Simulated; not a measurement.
# Bands, cutoff and cost in G0W0 for As (honeycomb monolayer)

How do accuracy and time trade against each other in G0W0 on As (honeycomb monolayer)?

Main program and level: unnamed code; G0W0 on PBE, plane waves, PAW; PAW set soft_1.

## 1. Set-up

The cell holds 2 atoms: 2 As. Cell: a = 3.580 Å, b = 3.580 Å, c = 26.000 Å, α = 90.0°, β = 90.0°, γ = 120.0°. Vacuum lies along c.

Coordinates:

```cif
data_structure
_symmetry_space_group_name_H-M 'P 1'
_symmetry_Int_Tables_number 1
_cell_length_a 3.5796
_cell_length_b 3.5796
_cell_length_c 26.0000
_cell_angle_alpha 90.000
_cell_angle_beta 90.000
_cell_angle_gamma 120.000
_cell_volume 288.51
loop_
_atom_site_label
_atom_site_type_symbol
_atom_site_fract_x
_atom_site_fract_y
_atom_site_fract_z
_atom_site_occupancy
As1 As 0.33333 0.66667 0.52679 1
As2 As 0.66667 0.33333 0.47321 1
```

The structure was relaxed with PBE-D3(BJ). The runs that relaxed it are not among those shown. The Coulomb interaction is cut off across the vacuum.

## 2. 171 empty bands, screening to 41 eV

G0W0 replaces the xc potential by the self-energy, built once from these orbitals. Only a window of levels is corrected, while the sums run over the empty bands that the input names. This step takes PAW set soft_1 files.

The input, input.yaml:

```yaml
crystal:
  lattice:
    - [3.5795689765, 0.0, 0.0]
    - [-1.7897844882, 3.0999976682, 0.0]
    - [0.0, 0.0, 26.0]
  atoms:
    - { symbol: As, position: [0.3333333333, 0.6666666667, 0.5267945801] }
    - { symbol: As, position: [0.6666666667, 0.3333333333, 0.4732054199] }
  periodic: [true, true, false]
kpoints:
  mp_grid: { grid: [6, 6, 1] }
hamiltonian:
  xc: pbe
  pseudopotentials: { kind: paw, paw: { folder: soft_1 } }
scf:
  occupations: { method: fixed }
gw:
  n_empty_bands: 171
  ecut_chi: 41
  qp_bands: [v2, c2]
  qp_kpoints: band_edges
  screening: { model: contour_deformation }
```

The run is started by

```sh
$ dft run input.yaml --threads 4 --pin off --max-ram 17510MiB --backend cpu --events-out ev --progress --plain --runs-dir out
```

Numbers of over 12 decimals in the logs are rounded to 6 here.

The log of the run:

```text
Engine: dft, aarch64-unknown-linux-gnu
Pseudopotentials: kind: paw
Pseudopotential: As, paw, valence charge 15, recommended cutoff 420 eV (normal), soft_1/As.paw
Functional definition: PBE
  parameter kappa = 0.804
  parameter beta = 0.066725
  exchange = pbe_x(kappa = kappa, mu = beta*pi^2/3)
  correlation = pbe_c(beta = beta)
Crystal: 2 atoms, lattice volume = 288.513 Å³
Basis set: ecut = 420 eV, 5565 PW (Γ)
Bands: 19, of which v1, the nominal top of the filled ones, is band 15 counted from 1 (14 counted from 0)
Symmetry: 12 space group operations
Space group: P-3m1 (ITA 164), of the structure as read, at distance tolerance 6.6e-5 Å
k-points: 7 of 36
Non-local potential: As, projectors of the file, l = 0: 2, l = 1: 2, l = 2: 3, l = 3: 1
PAW form: soft (Blöchl's): semilocal exchange-correlation on the pseudo side does not see the compensation charge
PAW one-centre angular grid: As, 590 points (default); XC on 64 Gauss nodes
Initial density: superposition of atomic densities (neutral atoms: chi_scale 0, normalization atom)
Initial wavefunctions: pseudopotential atomic-orbital guess
Functional: x = pbe(κ = 0.804, μ = 0.219515), c = pbe(β = 0.066725)
iter 1 solved again at ethr=9.94e-4 eV; its pass at ethr=3.10e-3 eV (dr2=2.98e-1 eV) is discarded
SCF iter   1: F=—  HF=-9712.302821 eV  |F-HF|=—  |Δ(HF+E_count)|=         —  Δρ=1.12e-2  dr2=3.00e-1  ethr=9.94e-4  ⟨swp⟩=1.9  Hψ=841  notcnv=0  defer=10
preconditioner: auto → none  [insulator: Δε(μ)=1.696 eV  Ē_g=9.644 eV  n_scr=14 (ndim 8)  ℏωp=6.9 eV  f_vac=0.782  ε∞_Penn≈1.5]
SCF iter   2: F=—  HF=-9712.258730 eV  |F-HF|=—  |Δ(HF+E_count)|=   4.41e-2  Δρ=5.30e-3  dr2=5.16e-2  ethr=9.94e-4  ⟨swp⟩=2.9  Hψ=190  notcnv=0  defer=11
SCF iter   3: F=—  HF=-9712.255871 eV  |F-HF|=—  |Δ(HF+E_count)|=   2.86e-3  Δρ=9.55e-4  dr2=3.13e-3  ethr=1.72e-4  ⟨swp⟩=3.9  Hψ=286  notcnv=0  defer=11
SCF iter   4: F=—  HF=-9712.254862 eV  |F-HF|=—  |Δ(HF+E_count)|=   1.01e-3  Δρ=2.90e-4  dr2=7.45e-5  ethr=1.04e-5  ⟨swp⟩=4.3  Hψ=293  notcnv=0  defer=12
SCF iter   5: F=—  HF=-9712.254885 eV  |F-HF|=—  |Δ(HF+E_count)|=   2.26e-5  Δρ=4.12e-5  dr2=1.79e-6  ethr=2.48e-7  ⟨swp⟩=3.0  Hψ=194  notcnv=0  defer=12
SCF iter   6: F=-9712.254885 eV  HF=-9712.254885 eV  |F-HF|=7.40e-8  |Δ(HF+E_count)|=   4.03e-7  Δρ=3.98e-6  dr2=9.32e-8  ethr=3.33e-10  ⟨swp⟩=13.6  Hψ=798  notcnv=0
SCF 1 converged in 6 iterations: F = -9712.254885 eV  dr2 = 9.32e-8
  greatest PAW one-centre occupation: 0.999 electrons in one spin orbital (limit 2), on the As atom at site 1 (counted from 0), in its partial waves of l = 2
NSCF: frozen V_eff on 7 k-points
G₀W₀ screening: q 1/7
[... further progress lines ...]
SCF converged after 6 iterations
Free energy (F): -9712.254885 eV
Harris-Foulkes:  -9712.254885 eV  (|F-HF|=7.40e-8)
Internal energy: -9712.254885 eV  (E = F + TS)
E sigma→0 (E₀):  -9712.254885 eV
Fermi energy:    -5.285210 eV
--- Per-component energies (eV) ---
  E_band       = -913.881402
  E_kinetic    = 192.632892
  E_local      = -44626.414166  (includes V_loc(G=0)·N_el)
  E_nonlocal   = -785.961066
  E_hartree    = 22338.099269
  E_xc         = -139.701628
  E_vxc        = -145.847050  (∫ρ·V_xc dr)
  E_paw        = -4026.750823  (= ΣΔE_a)
  E_vpaw       = -224.516873  (= ΣTr[D̂ρ^β])
  E_aug_tail   = -0.000014  (compensation charges beyond the density's cutoff)
  E_ewald      = 17335.840652
  E_smearing   = -0.000000  (= −TS)
  E_closure    = 0.000000  (closes the sum)
  Σ components = -9712.254885   (vs F -9712.254885, Δ=0.00e0)
--- Band table (eV; the first three rows and the last of 7) ---
  k-point 0: bands = [... 11 lower, -12.5475, -5.9447, -5.2852, -5.2852, -3.2602, -1.7704, -1.7704, -0.5147]
  k-point 1: bands = [... 11 lower, -12.5256, -7.5455, -5.9666, -5.7933, -3.0259, -1.1688 (-1.1688°), -1.1368, -0.0334]
  k-point 2: bands = [... 11 lower, -13.2367, -9.0145, -6.8630, -6.1138, -3.7082, -1.4674, -0.7441, 0.9983]
  k-point 6: bands = [... 11 lower, -15.2896, -9.7552, -7.3521, -7.3521, -3.3608, -0.7311, -0.7311, 2.7768]
  ° read free of the cell's end (the report's vacuum.weakly_bound_levels)
--- G₀W₀: contour deformation, 6 samples at zero and on the imaginary axis and 2 off it, 36 q-points, 171 empty bands' worth ---
  eigenvalues of the whole cell's RPA ε∞ on this k-mesh (on a slab, of 1 + 4πα/V) = 1.1453, 3.9709, 3.9709; static W/v taken at q = 0 is 0.479459
  gw.qp_kpoints: band_edges: 6 of 7 stored k-points solved, in 1 pass; an edge of the gap read off the rows below is read off those points alone
    valence top: of the k-points left out ik 5 came nearest to being solved in a further pass, in band 15 (counted from 1, as in the quasiparticle table): it holds the edge there only if its correction is more favourable than any solved in that band by at least 1.271 eV; those differ by 0.310 eV
    conduction bottom: of the k-points left out ik 5 came nearest to being solved in a further pass, in band 16 (counted from 1, as in the quasiparticle table): it holds the edge there only if its correction is more favourable than any solved in that band by at least 1.044 eV; those differ by 0.295 eV
    ik  band        ε_KS         Σx   Σc(E_QP)       V_xc       Z   E_QP_lin       E_QP  E_QP is
     0    14     -5.2852   -16.3499     1.2285   -15.0047  0.7355    -5.4023    -5.4019  root
     0    15     -5.2852   -16.3499     1.2285   -15.0047  0.7355    -5.4023    -5.4019  root
     0    16     -3.2602    -9.7536    -3.2422   -13.8310  0.7493    -2.4008    -2.4250  root
     0    17     -1.7704    -9.7203    -3.6513   -14.1980  0.7073    -0.9179    -0.9440  root
     1    14     -5.9666   -16.1708     1.4294   -14.5675  0.7288    -6.1415    -6.1406  root
     1    15     -5.7933   -14.0951     1.6133   -12.0554  0.7184    -6.2262    -6.2197  root
     1    16     -3.0259    -9.1045    -3.1968   -13.0231  0.7363    -2.2852    -2.3042  root
     1    17     -1.1688    -8.1758    -3.4300   -12.3432  0.7307    -0.4183    -0.4314  root
     2    14     -6.8630   -16.2343     1.8134   -14.1790  0.7168    -7.1070    -7.1049  root
     2    15     -6.1138   -15.3082     1.6591   -13.3392  0.7139    -6.4271    -6.4238  root
     2    16     -3.7082    -8.2217    -2.9096   -11.6896  0.7441    -3.1404    -3.1500  root
     2    17     -1.4674    -7.2177    -3.6715   -11.4724  0.7190    -0.8736    -0.8841  root
     3    14     -7.2057   -16.2889     1.9687   -14.0576  0.7115    -7.4709    -7.4683  root
     3    15     -6.9443   -15.0838     1.9400   -12.7821  0.6972    -7.3138    -7.3061  root
     3    16     -3.3299    -8.4747    -3.1965   -12.2788  0.7410    -2.7101    -2.7223  root
     3    17     -2.2062    -7.3753    -3.2336   -11.1516  0.7264    -1.6544    -1.6636  root
     4    14     -7.5939   -15.6907     1.9249   -13.4818  0.7070    -7.8814    -7.8779  root
     4    15     -5.7617   -15.0193     1.6073   -13.0754  0.7190    -6.1020    -6.0983  root
     4    16     -2.5281    -8.2503    -3.1446   -12.0224  0.7322    -1.8867    -1.9005  root
     4    17     -1.8006    -9.0095    -3.6136   -13.3902  0.7128    -1.0090    -1.0335  root
     6    14     -7.3521   -15.7991     2.2156   -13.2525  0.6922    -7.6886    -7.6829  root
     6    15     -7.3521   -15.7991     2.2156   -13.2525  0.6922    -7.6886    -7.6829  root
     6    16     -3.3608    -7.5224    -3.0580   -11.1208  0.7370    -2.8111    -2.8204  root
     6    17     -0.7311    -7.7174    -3.8621   -12.2524  0.7058    -0.0492    -0.0582  root
```

Run time: 25 s. Hardware: 4 threads of Arm Neoverse V1, shared host; peak memory 0.94 GiB.

This step gave:

```
bands summed                                 : 186
plane waves in the screening matrix          : 153
q-points in the mesh                         : 36
G0W0 gap on the mesh                         : 2.252 eV
k of the valence top                         : 0, 0, 0
k of the conduction bottom                   : 0, 0.3333, 0
starting gap on the mesh                     : 1.577 eV
Z at the valence top                         : 0.7355
Z at the conduction bottom                   : 0.7441
least direct G0W0 gap on the computed points : 2.977 eV
```

The gap on the mesh goes from 1.58 eV to 2.25 eV, a correction of +0.67 eV. Between the two edge states, bare exchange in place of the xc potential would open the gap by 4.81 eV, and correlation takes back 4.14 eV.

## 3. 425 empty bands, screening to 75 eV

Another rung: the empty bands reach about as high as the screening cutoff, so the two stay in balance.

input.yaml, as its differences from that of step 2:

```diff
@@ -16,5 +16,6 @@
   occupations: { method: fixed }
+  convergence: { dr2_threshold: 1.0e-10 }
 gw:
-  n_empty_bands: 171
-  ecut_chi: 41
+  n_empty_bands: 425
+  ecut_chi: 75.0
   qp_bands: [v2, c2]
```

The log of the run:

```text
[...]
Crystal: 2 atoms, lattice volume = 288.513 Å³
Basis set: ecut = 420 eV, 5565 PW (Γ)
Bands: 19, of which v1, the nominal top of the filled ones, is band 15 counted from 1 (14 counted from 0)
Symmetry: 12 space group operations
[...]
k-points: 7 of 36
[...]
SCF iter   8: F=-9712.254885 eV  HF=-9712.254885 eV  |F-HF|=2.04e-10  |Δ(HF+E_count)|=  5.49e-10  Δρ=2.12e-7  dr2=7.72e-11  ethr=1.00e-12  ⟨swp⟩=13.1  Hψ=830  notcnv=0
SCF 1 converged in 8 iterations: F = -9712.254885 eV  dr2 = 7.72e-11
[...]
NSCF: frozen V_eff on 7 k-points
G₀W₀ screening: q 1/7
[... further progress lines ...]
SCF converged after 8 iterations
Free energy (F): -9712.254885 eV
[...]
Internal energy: -9712.254885 eV  (E = F + TS)
E sigma→0 (E₀):  -9712.254885 eV
Fermi energy:    -5.285673 eV
[...]
--- Band table (eV; the first three rows and the last of 7) ---
  k-point 0: bands = [... 11 lower, -12.5478, -5.9449, -5.2857, -5.2857, -3.2607, -1.7708, -1.7708, -0.5148]
  k-point 1: bands = [... 11 lower, -12.5258, -7.5459, -5.9671, -5.7935, -3.0263, -1.1691 (-1.1691°), -1.1372, -0.0335]
  k-point 2: bands = [... 11 lower, -13.2371, -9.0148, -6.8635, -6.1141, -3.7085, -1.4677, -0.7444, 0.9982]
  k-point 6: bands = [... 11 lower, -15.2900, -9.7556, -7.3523, -7.3523, -3.3611, -0.7313, -0.7313, 2.7766]
  ° read free of the cell's end (the report's vacuum.weakly_bound_levels)
[...]
0    14     -5.2857   -16.3499     0.8652   -15.0047  0.7320    -5.7722    -5.7657  root
     0    15     -5.2857   -16.3499     0.8652   -15.0047  0.7320    -5.7722    -5.7657  root
     0    16     -3.2607    -9.7539    -3.4677   -13.8313  0.7469    -2.6395    -2.6511  root
     0    17     -1.7708    -9.7203    -3.9058   -14.1980  0.7050    -1.1889    -1.1989  root
     1    14     -5.9671   -16.1709     1.0907   -14.5675  0.7259    -6.4882    -6.4798  root
     1    15     -5.7935   -14.0951     1.3608   -12.0555  0.7162    -6.4899    -6.4724  root
     1    16     -3.0263    -9.1046    -3.4102   -13.0232  0.7346    -2.5094    -2.5179  root
     1    17     -1.1691    -8.1768    -3.6557   -12.3445  0.7274    -0.6530    -0.6571  root
[...]
6    14     -7.3523   -15.7991     1.9517   -13.2526  0.6915    -7.9678    -7.9472  root
     6    15     -7.3523   -15.7991     1.9517   -13.2526  0.6915    -7.9678    -7.9472  root
     6    16     -3.3611    -7.5224    -3.2178   -11.1209  0.7363    -2.9761    -2.9805  root
     6    17     -0.7313    -7.7176    -4.0736   -12.2527  0.7044    -0.2642    -0.2698  root
```

Run time: 1.8 min. Hardware: 4 threads; peak memory 2.3 GiB; 7.2 min of CPU time.

Numbers from this step:

- bands summed: 440
- plane waves in the screening matrix: 463
- q-points in the mesh: 36
- G0W0 gap on the mesh: 2.440 eV
- k of the valence top: 0, 0, 0
- k of the conduction bottom: 0, 0.3333, 0
- starting gap on the mesh: 1.577 eV
- Z at the valence top: 0.7320
- Z at the conduction bottom: 0.7428
- least direct G0W0 gap on the computed points: 3.115 eV

Against the run with 6×6×1 mesh, 171 empty bands, screening to 41 eV, PAW set soft_1 files, the gap moves by +0.19 eV.

## 4. Side by side

Times are wall times on 4 threads of Arm Neoverse V1, shared host, good to a factor of about two.

| mesh | files | frequency | bands summed | cutoff (eV) | start (eV) | G0W0 (eV) | time | host memory (GiB) |
| --- | --- | --- | --- | --- | --- | --- | --- | --- |
| 6×6×1 | PAW set soft_1 | contour deformation | 186 | 41 | 1.577 | 2.252 | 25 s | 0.94 |
| 6×6×1 | PAW set soft_1 | contour deformation | 440 | 75 | 1.577 | 2.440 | 1.8 min | 2.3 |

How the two edges are built up, in eV (the quasiparticle level is the starting level plus Σx plus Σc less Vxc):

| run | edge | start | Σx | Σc | Vxc | Z | QP |
| --- | --- | --- | --- | --- | --- | --- | --- |
| 186 bands | valence top | -5.29 | -16.35 | 1.23 | -15.00 | 0.74 | -5.40 |
| 186 bands | conduction bottom | -3.71 | -8.22 | -2.91 | -11.69 | 0.74 | -3.15 |
| 440 bands | valence top | -5.29 | -16.35 | 0.87 | -15.00 | 0.73 | -5.77 |
| 440 bands | conduction bottom | -3.71 | -8.22 | -3.08 | -11.69 | 0.74 | -3.33 |

## 5. What came out

| Property | Result |
| --- | --- |
| 186 bands, 41 eV | 2.252 eV |
| 440 bands, 75 eV | 2.440 eV |
| estimated limit in bands and cutoff | 2.58 eV |
| mesh and start | 6×6×1, PBE |

In words: A line in one over the bands through the two rungs gives 2.58 eV, +0.14 eV from the top rung; with two points alone it is an unchecked estimate. The rungs stand 0.33 eV (186 bands) and 0.14 eV (440 bands) from it. From 186 to 440 bands the gap moves by +0.19 eV while the time grows 4.5-fold. Σc changes by −0.36 eV at the valence top and −0.18 eV at the conduction bottom, so the valence edge carries most of the change. The mesh in the plane is coarse for a sheet; gap and any exciton binding can still move on denser ones. The many-body steps are scalar-relativistic: spin-orbit coupling is not in them.

[Paths, hosts, dates, memory and timing lines, banners, echoed tables and standing remarks are left out of the program output.]

[Logs are printed without paths, hosts, clocks, repeated set-up lines and the standing remarks that a program may print on its own settings, such as how far it seeks lower states.]

[Runs of the session that timed out or met a known fault of the program may be left out.]

[Cells called generated may have been cut or substituted from an entry of the Crystallography Open Database or the Materials Project.]

[Hosts, paths, dates, database ids (printed as entryN), source tags and the programs' standing remarks are cut or masked in the printed files.]
